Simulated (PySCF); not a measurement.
Gas-phase reaction: 3 GaF + 6 H = Ga2H6 + GaF3

Energies from PySCF, thermal terms from the rigid-rotor harmonic-oscillator model, ideal gas at 1 bar. † marks an energy on the PBE0/def2-TZVP geometry and frequencies; other levels use their own. MP2 and CCSD(T) freeze the core. Open shells (unrestricted): H (multiplicity 2); the rest are closed-shell singlets. B3LYP is the form with VWN-RPA correlation. Ga: all electrons, no relativistic terms. Ga2H6: computed as isolated molecules; such fragments, hydroxides, amides, oligomers or adducts are transient or little studied in the gas. MP2 isn't extrapolated to the basis-set limit; its ΔH°(298 K) is -1268.4 kJ in def2-SVP and -1321.2 kJ in def2-TZVPP. CCSD(T) isn't extrapolated to the basis-set limit; its ΔH°(298 K) is -1299.4 kJ in def2-SVP and -1366.9 kJ in def2-TZVPP. The harmonic model lacks anharmonicity and excited electronic states, which grow with temperature; levels with a mode under 35 cm⁻¹ are left out.

```csv
level,"ΔE electronic, kJ","ΔH°(298 K), kJ","ΔS°(298 K), J/K","ΔG°(1600 K), kJ"
B3LYP/def2-TZVP†,-1341,-1255,-782,46
CCSD(T)/def2-SVP†,-1385,-1299,-782,1
CCSD(T)/def2-TZVPP†,-1453,-1367,-782,-66
MP2/def2-TZVPP†,-1407,-1321,-782,-20
PBE/def2-SVP,-1333,-1251,-779,41
PBE/def2-TZVP†,-1323,-1237,-782,64
PBE0/def2-SVP†,-1382,-1296,-782,5
LDA/def2-TZVP†,-1568,-1483,-782,-182
ωB97M-V/def2-TZVP†,-1389,-1303,-782,-2
ωB97X-V/def2-TZVP†,-1429,-1343,-782,-42
```
ΔH° is lowest at LDA/def2-TZVP† and highest at PBE/def2-TZVP†. No reference value is set beside these.
